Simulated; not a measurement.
A zone-centre phonon calculation of Te2Pd (Fm-3m, 3 atoms in the cell) with the program.

Method of the run: PBE (plane waves, PAW).

```xyz
3
Lattice="0.0000 3.2639 3.2639 3.2639 0.0000 3.2639 3.2639 3.2639 0.0000" Properties=species:S:1:pos:R:3 pbc="T T T"
Pd     0.0000     0.0000     0.0000
Te     1.6320     1.6320     1.6320
Te     4.8959     4.8959     4.8959
```

Reference input (self-consistent single point, DFT, PBE, plane waves, default PAW files): kpoints.mp_grid.grid = 5 5 5; hamiltonian.xc = pbe; hamiltonian.pseudopotentials = {kind: paw} (the program's default PAW files); scf.occupations.method = cold; scf.occupations.width = 0.0073 Ry. This run's input differs from it in these lines:

```diff
@@ -16,6 +16,4 @@
   occupations: { method: cold, width: 0.0073 Ry }
-output:
-  forces: true
-  eigenvalues: true
-  stress: true
+phonons:
+  method: dfpt
```

The program printed (abridged):

```
SCF iter   1: F=—  HF=-20932.722813 eV  |F-HF|=—  |Δ(HF+E_count)|=         —  Δρ=2.54e-3  dr2=7.90e-3  ethr=1.77e-3  ⟨swp⟩=5.9  Hψ=2250  notcnv=0
all-band conjugate gradients solve this SCF's bands
preconditioner: auto → LDOS
SCF iter   2: F=—  HF=-20932.722470 eV  |F-HF|=—  |Δ(HF+E_count)|=   3.43e-4  S|Δr|=    0.00e0  Δρ=1.15e-3  dr2=1.74e-3  ethr=1.58e-5  ⟨swp⟩=2.0  Hψ=750  notcnv=0
   [... lines left out ...]
SCF iter   7: F=—  HF=-20932.722204 eV  |F-HF|=—  |Δ(HF+E_count)|=  2.18e-11  S|Δr|=    0.00e0  Δρ=6.72e-7  dr2=3.85e-10  ethr=1.30e-11  ⟨swp⟩=2.0  Hψ=907  notcnv=0
SCF iter   8: F=—  HF=-20932.722204 eV  |F-HF|=—  |Δ(HF+E_count)|=  3.75e-10  S|Δr|=    0.00e0  Δρ=1.31e-7  dr2=1.73e-11  ethr=1.00e-12  ⟨swp⟩=2.0  Hψ=710  notcnv=0
SCF iter   9: F=-20932.722204 eV  HF=-20932.722204 eV  |F-HF|=3.64e-12  |Δ(HF+E_count)|=    0.00e0  S|Δr|=    0.00e0  Δρ=1.72e-8  dr2=2.07e-13  ethr=1.00e-12  ⟨swp⟩=8.1  Hψ=2384  notcnv=0
SCF 1 converged in 9 iterations: F = -20932.722204 eV  dr2 = 2.07e-13
DFPT response loops at Γ: preconditioner auto → Kerker (q_TF=auto, 2.582 Å⁻¹) (partly filled bands, converged f_vac=0.042) …
Stability not checked (fill_not_monotonic)
Free energy (F): -20932.722204 eV
Internal energy: -20932.726385 eV  (E = F + TS)
E sigma→0 (E₀):  -20932.723597 eV
Entropy (-TS):   0.004181 eV (1.394 meV/atom)
Fermi energy:    14.368122 eV
   [... lines left out ...]
  ASR residual: 5.896e-5 → 0.000e0 eV/Å²; symmetrization residual: 2.872e-5 eV/Å²
  ASR residual per site (eV/Å²): 5.90e-5 1.16e-5 1.16e-5
  Γ frequencies (cm⁻¹): 0.00 0.00 0.00 90.73 90.73 90.73 108.78 108.78 108.78
  non-analytic LO–TO correction: not included (Born effective charges unavailable; polar crystals: no LO–TO splitting at Γ)
```

The run converged in 9 iterations. 

Summary of the result:
- Free energy E − TS (on the zero of these files): -20932.7222 eV
- Fermi level (on the code's own zero): 14.37 eV
- Zone-centre frequencies (cm⁻¹; negative means imaginary): 0, 0, 0, 91, 91, 91, 109, 109, 109

The starting cell was generated: these elements placed on a structure prototype, without a prior relaxation; it need not be a known phase or ordering of this composition. Spin-orbit coupling is off. Spin polarisation is off.

Keys are those of the program.
